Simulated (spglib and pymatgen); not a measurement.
Space group P6₃/mmc (No. 194); a = 6.2658 Å, b = 6.2658 Å, c = 4.5946 Å, α = 90.00°, β = 90.00°, γ = 120.00°

```
atom  site  symmetry       x       y       z
----  ----  --------  ------  ------  ------
Y       2d      -6m2  0.6667  0.3333  0.2500
Al      6h       mm2  0.1452  0.2904  0.2500
```

In the conventional cell, repeated periodically, the Y atom at (0.6667, 0.3333, 0.2500) of the first cell is replaced by Sc; no atom relaxes.

Problem. Give the symmetry of the changed crystal and its independent sites.

Solution. Hexagonal, point group -6m2 (order 12, from 24), Pearson symbol hP8. Geometry alone; nothing is said of energy. Sites in one of the equivalent settings:

Space group P-6m2 (No. 187); a = b = 6.2658 Å, c = 4.5946 Å, α = β = 90.00°, γ = 120.00°

```
atom  site  symmetry       x       y       z
----  ----  --------  ------  ------  ------
Y       1d      -6m2  0.3333  0.6667  0.5000
Sc      1e      -6m2  0.6667  0.3333  0.0000
Al      3j       mm2  0.1452  0.2904  0.0000
Al      3k       mm2  0.2904  0.1452  0.5000
```

Coordinates from mp-865527 of the Materials Project (computed, not measured). Analysis: spglib and pymatgen, 0.01 Å.
